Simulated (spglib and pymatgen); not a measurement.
# Co2NiS4: a form to analyse

Data:

```
CELL_PARAMETERS angstrom
      0.00000     4.64569     4.64569
      4.64569     0.00000     4.64569
      4.64569     4.64569     0.00000
ATOMIC_POSITIONS crystal
  Co 0.62500 0.12500 0.62500
  Co 0.62500 0.62500 0.62500
  Co 0.12500 0.62500 0.62500
  Co 0.62500 0.62500 0.12500
  Ni 0.25000 0.25000 0.25000
  Ni 0.00000 0.00000 0.00000
  S  0.38392 0.84824 0.38392
  S  0.86608 0.86608 0.86608
  S  0.84824 0.38392 0.38392
  S  0.86608 0.86608 0.40176
  S  0.38392 0.38392 0.84824
  S  0.40176 0.86608 0.86608
  S  0.38392 0.38392 0.38392
  S  0.86608 0.40176 0.86608
```

### Question
Reduce this cell to its standard setting and name the space group.

### Answer
Cubic, point group m-3m, Pearson symbol cF56, spinel structure; the primitive cell holds 14 atoms. Sites, in one of the equivalent choices of origin:

Space group Fd-3m, origin choice 1 (No. 227); a = b = c = 9.2914 Å, α = β = γ = 90.00°

| atom | site | symmetry | x | y | z |
|---|---|---|---|---|---|
| Co | 16c | .-3m | 0.1250 | 0.1250 | 0.1250 |
| Ni | 8b | -43m | 0.5000 | 0.5000 | 0.5000 |
| S | 32e | .3m | 0.3661 | 0.3661 | 0.3661 |

Structure: Materials Project mp-22658, relaxed with DFT. By spglib and pymatgen, symprec 0.01 Å.
